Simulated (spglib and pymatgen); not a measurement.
## KBiF6: a form to analyse

This cell was written in a non-standard basis with a shifted origin.

```cif
data_Bi4F24K4
_chemical_formula_sum 'Bi4 F24 K4'
_space_group_name_H-M_alt 'P 1'
_space_group_IT_number 1
_cell_length_a 8.91334
_cell_length_b 17.06775
_cell_length_c 10.29224
_cell_angle_alpha 107.548
_cell_angle_beta 54.736
_cell_angle_gamma 58.518
loop_
_space_group_symop_operation_xyz
  'x, y, z'
loop_
_atom_site_label
_atom_site_type_symbol
_atom_site_fract_x
_atom_site_fract_y
_atom_site_fract_z
_atom_site_occupancy
Bi1 Bi 0.41093 0.85900 0.85460 1
Bi2 Bi 0.91093 0.35900 0.85460 1
Bi3 Bi 0.91093 0.35900 0.35460 1
Bi4 Bi 0.41093 0.85900 0.35460 1
F1 F 0.73976 0.64941 0.19733 1
F2 F 0.97278 0.59709 0.50234 1
F3 F 0.63473 0.41132 0.86889 1
F4 F 0.58210 0.56859 0.73575 1
F5 F 0.93982 0.44935 0.77339 1
F6 F 0.13473 0.91132 0.16883 1
F7 F 0.34908 0.62091 0.32610 1
F8 F 0.74890 0.82097 0.22622 1
F9 F 0.24890 0.32097 0.10698 1
F10 F 0.01549 0.03056 0.78807 1
F11 F 0.51549 0.53056 0.48813 1
F12 F 0.84908 0.12091 0.20686 1
F13 F 0.68713 0.80668 0.54037 1
F14 F 0.38204 0.76865 0.71193 1
F15 F 0.30637 0.18744 0.22107 1
F16 F 0.23976 0.14941 0.97345 1
F17 F 0.18713 0.30668 0.84031 1
F18 F 0.57296 0.39703 0.60222 1
F19 F 0.80637 0.68744 0.92113 1
F20 F 0.07296 0.89703 0.48298 1
F21 F 0.88204 0.26865 0.93581 1
F22 F 0.08210 0.06859 0.51187 1
F23 F 0.43982 0.94935 0.99727 1
F24 F 0.47278 0.09709 0.38310 1
K1 K 0.41093 0.35900 0.35460 1
K2 K 0.91093 0.85900 0.35460 1
K3 K 0.41093 0.35900 0.85460 1
K4 K 0.91093 0.85900 0.85460 1
```

### Question
Reduce this cell to its standard setting and name the space group.

### Answer
Cubic, point group m-3, Pearson symbol cI64; the primitive cell holds 32 atoms. Sites, in one of the equivalent choices of origin:

Space group Ia-3 (No. 206); a = 10.2922 Å, b = 10.2922 Å, c = 10.2922 Å, α = 90.00°, β = 90.00°, γ = 90.00°

```tsv
atom	site	symmetry	x	y	z
K	8b	.-3.	0.2500	0.2500	0.2500
Bi	8a	.-3.	0.0000	0.0000	0.0000
F	48e	1	0.0596	0.3881	0.1500
```

Coordinates from mp-504669 of the Materials Project (computed, not measured). By spglib and pymatgen, symprec 0.01 Å.
